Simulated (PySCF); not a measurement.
Gas-phase reaction: SnCl2 + O3 ⇌ SnO + 2 ClO

Computed with PySCF and rigid-rotor harmonic-oscillator thermochemistry at 1 bar. † marks an energy on the PBE0/def2-TZVP geometry and frequencies; other levels use their own. Open shells (unrestricted): ClO (multiplicity 2); the rest are closed-shell singlets. Spin-orbit splitting is ignored; it lowers the true energy and changes the entropy of ClO. Sn: scalar-relativistic def2 core potential, no spin-orbit coupling. Strong static correlation: O3.

BLYP/def2-TZVP† gives ΔH°(298 K) = 257 kJ.

Task: What do PBE/def2-SVP, PBE/def2-TZVP†, PBE0/def2-SVP† give?

Result: PBE/def2-SVP: 379 kJ; PBE/def2-TZVP†: 298 kJ; PBE0/def2-SVP†: 362 kJ. For scale, ΔH°(298 K) is 257 kJ at this level, 278 kJ at ωB97M-V/def2-TZVP†, and runs from 254 to 388 kJ over the 13 levels computed.
